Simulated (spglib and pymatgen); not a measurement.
## ZrGa$_{2}$Co structure problem

Data:

```xyz
40
Lattice="-6.1637 6.1637 4.0847 6.1637 -6.1637 4.0847 6.1637 6.1637 -4.0847" Properties=species:S:1:pos:R:3 pbc="T T T"
Zr     3.4862     0.0000     1.0097
Zr     0.0000     8.8413     1.0097
Zr     8.8413     0.0000     1.0097
Zr     0.0000     3.4862     1.0097
Zr    -2.4803     2.4803     5.1860
Zr     2.4803     2.4803     5.1860
Zr     2.4803    -2.4803     5.1860
Zr     3.6835     3.6835     1.1012
Zr     0.0000     0.0000     0.4428
Zr     0.0000     0.0000     4.1860
Ga     4.3417     1.7345     3.1518
Ga     7.8982     1.8220    -0.9330
Ga     1.8220     4.4293    -0.9330
Ga    -1.7345     4.3417     3.1518
Ga     1.8220     7.8982    -0.9330
Ga     4.4293     1.8220    -0.9330
Ga     4.3417    -1.7345     3.1518
Ga     1.7345     4.3417     3.1518
Ga     1.9934     0.0000     6.5062
Ga     6.1637     4.1704     2.4214
Ga     4.1704     6.1637     2.4214
Ga     0.0000     1.9934     6.5062
Ga    -1.4460     6.1637     1.2066
Ga     6.1637     1.4460     1.2066
Ga     1.4460     6.1637     1.2066
Ga     6.1637    -1.4460     1.2066
Ga    -1.6396     1.6396     2.3610
Ga     1.6396     1.6396     2.3610
Ga     1.6396    -1.6396     2.3610
Ga     4.5242     4.5242    -1.7238
Co     2.6664     0.0000     3.9548
Co     6.1637     3.4973    -0.1299
Co     3.4973     6.1637    -0.1299
Co     0.0000     2.6664     3.9548
Co    10.3292     1.9983    -0.1756
Co     1.9983     1.9983    -0.1756
Co    -4.1655     4.1655     3.9091
Co     4.1655     4.1655     3.9091
Co     0.0000     6.1637     3.2441
Co     6.1637     0.0000     3.2441
```

What is the symmetry of this crystal? Give space group, standard cell and sites.

Tetragonal, point group 4mm, Pearson symbol tI80; the primitive cell holds 40 atoms. Sites, in one of the equivalent choices of origin:

Space group I4mm (No. 107); a = b = 12.3275 Å, c = 8.1695 Å, α = β = γ = 90.00°

```
atom  site  symmetry       x       y       z
----  ----  --------  ------  ------  ------
Zr      8d       .m.  0.2172  0.5000  0.3764
Zr      8c       ..m  0.2012  0.2012  0.3652
Zr      2a       4mm  0.0000  0.0000  0.9458
Zr      2a       4mm  0.0000  0.0000  0.4876
Ga     16e         1  0.1478  0.3593  0.1142
Ga      8d       .m.  0.0000  0.1617  0.2036
Ga      8d       .m.  0.0000  0.3827  0.3523
Ga      8c       ..m  0.3670  0.3670  0.2110
Co      8d       .m.  0.0000  0.2163  0.5159
Co      8c       ..m  0.1621  0.1621  0.0215
Co      4b      2mm.  0.0000  0.5000  0.1029
```

The structure is the DFT-relaxed one (GGA, GGA+U or r2SCAN) of Materials Project entry mp-1201034. By spglib and pymatgen, symprec 0.01 Å.
